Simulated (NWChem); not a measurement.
# C2H8AlO cation, singlet

```xyz
12

Al     0.0000     0.0000     0.1840
C      1.8565     0.0005     0.7250
H      1.9314     0.0015     1.8185
H      2.3930     0.8858     0.3610
H      2.3928    -0.8857     0.3626
C     -1.8565    -0.0005     0.7250
H     -2.3930    -0.8858     0.3610
H     -2.3928     0.8857     0.3626
H     -1.9314    -0.0015     1.8185
O      0.0000     0.0000    -1.7566
H      0.7973     0.0006    -2.3205
H     -0.7973    -0.0006    -2.3205
```
Atoms are numbered in this order, from 1.

Program: NWChem. Low-valent species are run as closed-shell singlets; no triplet was tried in these runs. Structure relaxed at the B3LYP/6-31G* (spherical d) level. GIAO values for the isolated, static molecule; σ is the absolute isotropic shielding, δ = σ(reference) − σ with the isolated reference molecule computed at the same levels (13C: tetramethylsilane, 1H: tetramethylsilane, 17O: water).

### Question
What does the run give for BHandHLYP/pcSseg-1? Quantities: σ Al1 (ppm); δ C2 (ppm); δ H3 (rotor mean) (ppm); δ O10 (ppm); δ H11 (ppm).

### Answer
The σ Al1 (ppm) is 321.2 and the δ C2 (ppm) is -10.8. The δ H3 (rotor mean) (ppm) is 0.64 and the δ O10 (ppm) comes out as 44.8. The δ H11 (ppm) comes out as 5.55.
